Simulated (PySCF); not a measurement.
A structure optimised at PBE-D3(BJ)/def2-SVP, used in a PySCF frequency run:

```xyz
8

O     -1.1925     1.1360     0.0000
C     -0.1150     0.5709     0.0000
O      1.0700     1.2325     0.0000
Si     0.0484    -1.3601     0.0000
H      0.8408     2.1930     0.0000
H      1.4759    -1.8238     0.0000
H     -0.6622    -1.8505    -1.2270
H     -0.6622    -1.8505     1.2270
```

Write its SMILES, formula and point group.

O=C(O)[SiH3], CH4O2Si, Cs

What are its rotational constants (standard atomic weights)?

10.513, 4.2520, 3.1418 GHz
